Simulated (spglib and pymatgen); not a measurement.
MnAu2: tetragonal, a = 3.3882 Å, b = 3.3882 Å, c = 8.7553 Å, α = 90.00°, β = 90.00°, γ = 90.00°.

**Question.** Give the spacings of the planes (130) and (2 3 -2) and the angle between them.

**Answer.** d(130) = 1.071 Å, d(2 3 -2) = 0.919 Å, angle between normals 19.4°; both lie in the zone [-6 2 -3].

**Question.** Give the spacings of the planes (2 2 -1) and (313) and the angle between them.

**Answer.** d(2 2 -1) = 1.187 Å, d(313) = 1.006 Å, angle between normals 38.3°; both lie in the zone [7 -9 -4].

**Question.** Compute d for (-1 3 2) and (231) and their interplanar angle.

**Answer.** d(-1 3 2) = 1.041 Å, d(231) = 0.934 Å, angle between normals 51.8°; both lie in the zone [-3 5 -9].

Structure: Materials Project mp-11252, relaxed with DFT. Worked out with spglib and pymatgen to 0.01 Å.
